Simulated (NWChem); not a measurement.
Two isomers of CH3BO3, each optimised at PBE0/def2-SVP with NWChem. Flexible species stand in one conformer each, which need not be the lowest. 

A: B(C=O)(O)O
B: B1(O)OCO1

Problem. Which is lower in energy, by how much, and how do their other properties compare?

Solution. B is lower by 14.3 kcal/mol in electronic energy; with zero-point energies, B − A = -12.8 kcal/mol.
```csv
,A,B
highest occupied level (eV),-7.29,-8.67
orbital gap (eV),5.56,10.19
dipole (D),1.58,1.59
highest harmonic frequency (cm⁻¹),3886,3929
zero-point energy (kcal/mol),33.8,35.3
```
